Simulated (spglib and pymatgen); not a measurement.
## CeMg₂Cu₉: a form to analyse

A powder of CeMg2Cu9 is hexagonal.

Simulated powder pattern, Cu Kα, λ = 1.54184 Å (kinematic, ideal powder, no thermal factors, no anomalous dispersion; the 18 strongest lines at most, above 1 %, up to 2θ = 90°):

```csv
2θ (°),I/Imax (%)
10.96,34
20.34,7.2
23.16,12
26.29,20
34.55,20
35.61,20
37.37,14
41.36,7.8
41.75,39
42.27,100
44.80,17
44.93,29
47.34,13
58.19,12
67.60,8.7
68.54,22
75.41,20
81.02,9.8
```

Q: What lattice and cell parameters give these lines?

A: Centring P, a = b = 5.042 Å, c = 16.141 Å, α = β = 90.00°, γ = 120.00°. Lines: 10.96° (0002), 20.34° (1 0 -1 0), 23.16° (1 0 -1 2), 26.29° (1 0 -1 3), 34.55° (1 0 -1 5), 35.61° (1 1 -2 0), 37.37° (1 1 -2 2), 41.36° (2 0 -2 0), 41.75° (2 0 -2 1), 42.27° (1 1 -2 4), 44.80° (2 0 -2 3), 44.93° (0008), 47.34° (2 0 -2 4), 58.19° (2 0 -2 7), 67.60° (2 0 -2 9), 68.54° (3 0 -3 4), 75.41° (2 2 -4 0), 81.02° (1 1 -2 12). The structure behind the pattern has space group P6₃/mmc (No. 194); the lines alone need not fix it.

Coordinates from mp-542934 of the Materials Project (computed, not measured). Worked out with spglib and pymatgen to 0.01 Å.
